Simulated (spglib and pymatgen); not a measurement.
# Ca(BH₄)₂ structure problem

Ca(BH4)2: orthorhombic, a = 7.6815 Å, b = 13.1081 Å, c = 8.7069 Å, α = 90.00°, β = 90.00°, γ = 90.00°.

Task: Give the spacings of the planes (013) and (3 2 -2) and the angle between them.

Result: d(013) = 2.834 Å, d(3 2 -2) = 2.092 Å, angle between normals 113.6°; both lie in the zone [-8 9 -3].

Task: Compute d for (-1 0 3) and (3 1 -2) and their interplanar angle.

Result: d(-1 0 3) = 2.715 Å, d(3 1 -2) = 2.176 Å, angle between normals 140.2°; both lie in the zone [-3 7 -1].

Task: Give the spacings of the planes (233) and (3 -2 3) and the angle between them.

Result: d(233) = 2.046 Å, d(3 -2 3) = 1.843 Å, angle between normals 45.6°; both lie in the zone [15 3 -13].

Coordinates from mp-1191021 of the Materials Project (computed, not measured). Worked out with spglib and pymatgen to 0.01 Å.
